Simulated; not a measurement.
# CsS3I: complex band structure, part 2 of 2

Aim: relax a made-up compound, CsS3I, and see how good a tunnel barrier it would be. It is built by putting S for O, Cs for K in the KIO3 structure of space group R3, with the volume rescaled by atomic radii. The parent structure comes from the Materials Project.

r2SCAN DFT, plane waves, PAW files (the session's first sound run).

So far, gap on the k-mesh (eV): step 3 (the bulk crystal and its band edges) 0.970.

The structure was built from a prototype and need not be the compound's stable phase.

## Step 5: Decaying states in the gap, plane (101), k-mesh 4×4×4

The same for the (101) plane, at (0, 0), (-0.5, -0.5) and (0.5, 0), to see how the decay depends on direction.

Contents of input.yaml:

```yaml
crystal:
  lattice:
    - [5.553252862, 0.0, 0.0]
    - [0.563489632, 5.524590191, 0.0]
    - [0.563489632, 0.50893908, 5.501097872]
  atoms:
    - { symbol: Cs, position: [0.5340288088, 0.5340288088, 0.5340288088] }
    - { symbol: I, position: [0.9795282637, 0.9795282637, 0.9795282637] }
    - { symbol: S, position: [0.0633948552, 0.0625054894, 0.563772583] }
    - { symbol: S, position: [0.0625054894, 0.563772583, 0.0633948552] }
    - { symbol: S, position: [0.563772583, 0.0633948552, 0.0625054894] }
kpoints:
  mp_grid: { grid: [4, 4, 4] }
scf:
  occupations: { method: fixed }
hamiltonian:
  xc: r2scan
output:
  eigenvalues: true
  transmission:
    leads: [[0, 0]]
    kpoints: [[0.0, 0.0], [-0.5, -0.5], [0.5, 0.0]]
    e_range: [-1.0, 1.97]
    de: 0.05
```

Started as:

```
dft run input.yaml --threads 2 --pin off --max-ram 4096MiB --backend cpu --events-out ev --progress --plain --runs-dir out
```

It took 94 s on 2 threads of Arm Neoverse V2, shared host; peak memory 1.5 GiB; 3.1 min of CPU time.

This step gave:

| Item | Value |
| --- | --- |
| free energy | -15931.8100 eV |
| Fermi energy | 3.545 eV |
| gap on the k-mesh | 0.9705 eV |
| level to which the leads are filled | 0.4853 eV from the Fermi level |
| decay constant at the filling level, zone centre | 0.2487 Å⁻¹ |
| decay constant at the filling level, slowest listed point | 0.1432 Å⁻¹ |

K parallel (0, 0); values up to 1.5 1/Å, a degenerate pair printed once or twice; energies at which all values exceed this have no row. Table of Im kz of the slowest decaying states by energy, zero at the highest filled level on the SCF mesh:

```
energy (eV)  decay 1 (Å⁻¹)  decay 2 (Å⁻¹)  decay 3 (Å⁻¹)  decay 4 (Å⁻¹)
     -1.000          0.130          0.132          0.164          0.331
     -0.800          0.240          0.271          0.341          0.376
     -0.600          0.135          0.217          0.413          0.477
     -0.400          0.179          0.220          0.291          0.412
     -0.200          0.214          0.218          0.249          0.355
      0.000          0.236          0.272          0.284          0.386
      0.200          0.245          0.288          0.326          0.406
      0.400          0.248          0.298          0.355          0.420
      0.600          0.248          0.302          0.375          0.430
      0.800          0.245          0.301          0.389          0.436
      1.000          0.238          0.295          0.399          0.440
      1.200          0.229          0.284          0.406          0.442
      1.400          0.216          0.266          0.409          0.443
      1.600          0.199          0.239          0.409          0.441
      1.800          0.178          0.199          0.407          0.438
```

K parallel (-0.5, -0.5); values up to 1.5 1/Å, a degenerate pair printed once or twice; energies at which all values exceed this have no row. Table of Im kz of the slowest decaying states by energy, zero at the highest filled level on the SCF mesh:

```
energy (eV)  decay 1 (Å⁻¹)  decay 2 (Å⁻¹)  decay 3 (Å⁻¹)  decay 4 (Å⁻¹)
      -1.00          0.103          0.272          0.594          0.599
      -0.85          0.306          0.508          0.620          0.906
      -0.70          0.347          0.375          0.652          0.879
      -0.55          0.137          0.398          0.691          0.845
      -0.40          0.446          0.736          0.800          0.914
      -0.25         0.0488          0.480          0.730          0.792
      -0.10         0.0691          0.121          0.148          0.154
       0.00         0.0041          0.128          0.146          0.512
       0.05          0.101          0.138          0.161          0.516
       0.20          0.149          0.178          0.199          0.526
       0.35          0.150          0.217          0.223          0.533
       0.50          0.143          0.236          0.242          0.537
       0.60          0.135          0.240          0.253          0.540
       0.75          0.114          0.240          0.263          0.542
       0.90         0.0708          0.232          0.266          0.544
       1.05          0.217          0.263          0.545          0.781
       1.20          0.195          0.253          0.545          0.783
       1.35          0.167          0.233          0.545          0.783
       1.50          0.133          0.202          0.545          0.781
       1.65         0.0899          0.146          0.544          0.779
       1.80          0.212          0.543          0.775          0.800
       1.95          0.301          0.542          0.770          0.790
```

K parallel (-0.5, -0.5). Table of Re kz of states that move upwards by energy, zero at the highest filled level on the SCF mesh:

```
energy (eV)  channel 1 (Å⁻¹)  channel 2 (Å⁻¹)  channel 3 (Å⁻¹)
      -1.00            0.234                -                -
      -0.85            0.137            0.315                -
      -0.70            0.254            0.386                -
      -0.60            0.308            0.434                -
      -0.45            0.333            0.384            0.513
      -0.30           -0.524            0.463            0.483
      -0.15           -0.552           -0.523                -
       0.00                -                -                -
       0.10                -                -                -
       0.25                -                -                -
       0.40                -                -                -
       0.55                -                -                -
       0.70                -                -                -
       0.85                -                -                -
       0.95                -                -                -
       1.10           -0.354                -                -
       1.25           -0.279                -                -
       1.40           -0.196                -                -
       1.55          -0.0883                -                -
       1.65           0.0452                -                -
       1.80           -0.427           -0.398                -
       1.95           -0.360           -0.264                -
```

K parallel (0.5, 0); values up to 1.5 1/Å, a degenerate pair printed once or twice; energies at which all values exceed this have no row. The Im kz of the slowest decaying states by energy, zero at the highest filled level on the SCF mesh:

```
energy (eV)  decay 1 (Å⁻¹)  decay 2 (Å⁻¹)  decay 3 (Å⁻¹)  decay 4 (Å⁻¹)
      -1.00          0.028          0.270          0.288          0.343
      -0.85         0.0655         0.0777          0.410          0.418
      -0.70          0.217          0.391          0.511          0.665
      -0.55          0.309          0.324          0.634          0.664
      -0.40          0.185          0.300          0.409          0.441
      -0.25          0.214          0.316          0.462          0.496
      -0.10          0.226          0.334          0.495          0.527
       0.00          0.138          0.230          0.345          0.511
       0.05          0.166          0.232          0.349          0.518
       0.20          0.213          0.244          0.361          0.536
       0.35          0.221          0.272          0.370          0.549
       0.50          0.219          0.296          0.377          0.560
       0.60          0.215          0.308          0.380          0.566
       0.75          0.208          0.321          0.384          0.573
       0.90          0.197          0.327          0.385          0.572
       1.05          0.184          0.329          0.385          0.568
       1.20          0.167          0.325          0.383          0.564
       1.35          0.144          0.316          0.379          0.557
       1.50          0.109          0.301          0.374          0.550
       1.65         0.0304          0.279          0.367          0.541
       1.80          0.248          0.358          0.530          0.604
       1.95          0.208          0.347          0.517          0.607
```

At the listed wavevectors the last open channel is at -0.05 eV and the next at +1.00 eV on the grid. At +0.50 eV, the grid energy nearest the filling level (the middle of the gap on the SCF mesh), the slowest state at the listed wavevectors decays with κ = 0.143 Å⁻¹, its amplitude falling by e over 7.0 Å; the first such run, plane (110), gave 0.143 Å⁻¹.

## Step 6: Band edges at another level, cutoff 1200 eV

This step: r2SCAN DFT, plane waves, JTH PAW files.

The edges again with JTH files, at the same atoms. Against that run the cutoff is 1200 eV against 500.

Contents of input.yaml:

```yaml
crystal:
  lattice:
    - [3.722191353, 2.1490081796, 3.5164858488]
    - [-3.722191353, 2.1490081796, 3.5164858488]
    - [0.0, -4.2980163592, 3.5164858488]
  atoms:
    - { symbol: Cs, position: [0.5340288088, 0.5340288088, 0.5340288088] }
    - { symbol: I, position: [-0.0204717363, -0.0204717363, -0.0204717363] }
    - { symbol: S, position: [0.563772583, 0.0633948552, 0.0625054894] }
    - { symbol: S, position: [0.0633948552, 0.0625054894, 0.563772583] }
    - { symbol: S, position: [0.0625054894, 0.563772583, 0.0633948552] }
kpoints:
  mp_grid: { grid: [6, 6, 6] }
  band_path: { path: [VBM, CBM], npoints: 30 }
scf:
  occupations: { method: fixed }
hamiltonian:
  xc: r2scan
  pseudopotentials: { kind: paw, source: jth }
output:
  eigenvalues: true
```

The job ended after 2.5 min (2 threads; peak memory 2.5 GiB; 4.9 min of CPU time).

This step gave:

| Item | Value |
| --- | --- |
| free energy | -13559.6710 eV |
| Fermi energy | 3.149 eV |
| gap on the k-mesh | 0.9015 eV |
| gap on path | 0.9015 eV, by band count; negative where bands overlap |
| direct gap on path | 0.9015 eV |

Levels at VBM (eV): -7.24, -7.23, -7.23, -4.55, -4.55, -4.36, -1.56, -1.56, -0.31, -0.14, -0.14, 0.00, 0.90, 1.69, 1.69, 5.89, 6.71.

The searched edges give 0.901 eV, as on the mesh.

For the gap on the k-mesh, step 3 gave 0.970 eV; this run, with r2SCAN JTH and cutoff 1200 eV, gives 0.901 eV.

## Step 7: Complex bands at another level

This step: r2SCAN DFT, plane waves, JTH PAW files; complex bands by layer matching along the plane's normal.

The complex bands at that level, over its own gap, at (0, 0) and (-0.5, 0).

Contents of input.yaml:

```yaml
crystal:
  lattice:
    - [5.553252862, 0.0, 0.0]
    - [1.126979264, 8.164897627, 0.0]
    - [0.563489632, 4.082448814, 3.722191353]
  atoms:
    - { symbol: Cs, position: [0.5340288088, 0.5340288088, 0.0] }
    - { symbol: I, position: [0.9795282637, 0.9795282637, 0.0] }
    - { symbol: S, position: [0.0633948552, 0.0625054894, 0.5012670936] }
    - { symbol: S, position: [0.0625054894, 0.563772583, 0.4996222722] }
    - { symbol: S, position: [0.563772583, 0.0633948552, 0.9991106342] }
kpoints:
  mp_grid: { grid: [6, 6, 6] }
scf:
  occupations: { method: fixed }
hamiltonian:
  xc: r2scan
  pseudopotentials: { kind: paw, source: jth }
output:
  eigenvalues: true
  transmission:
    leads: [[0, 0]]
    kpoints: [[0.0, 0.0], [-0.5, 0.0]]
    e_range: [-1.0, 1.9]
    de: 0.07
```

It took 0.44 s on 2 threads; peak memory 0.28 GiB.

The run ended with an error.

The program's message: “Error: memory limit exceeded: the `transmission` phase of `transmission` needs 9.05 GiB against the run's memory maximum of 4.00 GiB; largest carriers: transmission 6.69 GiB, source scf tables 2.04 Gi …”

## Step 8: Summary of results

```json
{
  "band gap": "0.970 eV",
  "least decay constant at mid-gap, normal to (110)": "0.143 Å⁻¹",
  "least decay constant at mid-gap, normal to (101)": "0.143 Å⁻¹"
}
```

In words: With r2SCAN, the slowest decay at the wavevectors tried is κ = 0.143 Å⁻¹, normal to (101). Through such a film the transmission near mid-gap falls as exp(−2κd), a factor of ten every 8.0 Å. The directions tried decay at nearly the same rate. A free electron under a barrier of half the gap would need a mass of 0.16 mₑ to decay at this rate. The slowest decay isn't at the zone centre. The compound is made up by substitution; its stability against other phases and against distortions of the cell's symmetry was not tested. r2SCAN still narrows gaps, if less than LDA and GGA do, while spin-orbit coupling, left out here, narrows them in compounds of heavy elements, so the error in κ can go either way.

[Logs are printed without paths, hosts, clocks, repeated set-up lines and the standing remarks that a program may print on its own settings, such as how far it seeks lower states.]

[Hosts, paths, dates, database ids (printed as entryN), source tags and the programs' standing remarks are cut or masked in the printed files.]

[New means built here by substitution; the compound itself may be known and measured.]
